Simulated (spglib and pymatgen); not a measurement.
Space group P2₁/c (No. 14); a = 6.304 Å, b = 9.878 Å, c = 6.697 Å, α = γ = 90.00°, β = 103.53°

```json
[
 {"atom": "Na", "site": "4e", "symmetry": "1", "x": "0.5827", "y": "0.3890", "z": "0.1676"},
 {"atom": "Lu", "site": "4e", "symmetry": "1", "x": "0.1270", "y": "0.1649", "z": "0.0234"},
 {"atom": "B", "site": "4e", "symmetry": "1", "x": "0.6625", "y": "0.1005", "z": "0.1258"},
 {"atom": "Te", "site": "2c", "symmetry": "-1", "x": "0.0000", "y": "0.0000", "z": "0.5000"},
 {"atom": "O", "site": "4e", "symmetry": "1", "x": "0.4755", "y": "0.1698", "z": "0.0507"},
 {"atom": "O", "site": "4e", "symmetry": "1", "x": "0.0002", "y": "0.3466", "z": "0.1807"},
 {"atom": "O", "site": "4e", "symmetry": "1", "x": "0.2916", "y": "0.5657", "z": "0.1620"},
 {"atom": "O", "site": "4e", "symmetry": "1", "x": "0.8052", "y": "0.0622", "z": "0.0085"},
 {"atom": "O", "site": "4e", "symmetry": "1", "x": "0.1649", "y": "0.1171", "z": "0.3621"}
]
```

Q: Which lines does a powder of this crystal give with Cu Kα radiation (λ = 1.54184 Å)?

A: Simulated powder pattern, Cu Kα, λ = 1.54184 Å (kinematic, ideal powder, no thermal factors, no anomalous dispersion; the 30 strongest lines at most, above 1 %, up to 2θ = 90°):

| 2θ (°) | I/Imax (%) | hkl |
|---|---|---|
| 14.45 | 100 | (100) |
| 17.03 | 43 | (110) |
| 25.11 | 13 | (-1 2 1) |
| 27.40 | 41 | (002) |
| 27.86 | 28 | (-1 0 2) |
| 28.64 | 18 | (121) |
| 29.32 | 11 | (-1 1 2) |
| 30.42 | 65 | (031) |
| 30.54 | 37 | (210) |
| 32.37 | 39 | (-1 3 1) |
| 34.07 | 11 | (102) |
| 34.46 | 24 | (-2 2 1) |
| 35.24 | 13 | (131) |
| 35.30 | 12 | (112) |
| 36.41 | 7.1 | (-2 1 2) |
| 40.59 | 8.0 | (-1 4 1) |
| 46.11 | 10 | (212) |
| 47.14 | 9.0 | (-3 2 1) |
| 47.29 | 8.1 | (-2 4 1) |
| 48.41 | 7.1 | (150) |
| 49.01 | 8.6 | (-2 2 3) |
| 49.60 | 17 | (-1 3 3) |
| 50.36 | 19 | (033) |
| 50.72 | 9.2 | (311) |
| 51.49 | 8.5 | (241) |
| 53.48 | 7.1 | (-2 3 3) |
| 54.87 | 7.1 | (-1 0 4) |
| 55.33 | 6.8 | (250) |
| 58.01 | 7.5 | (160) |
| 63.30 | 8.6 | (062) |

Coordinates from mp-1195028 of the Materials Project (computed, not measured). By spglib and pymatgen, symprec 0.01 Å.
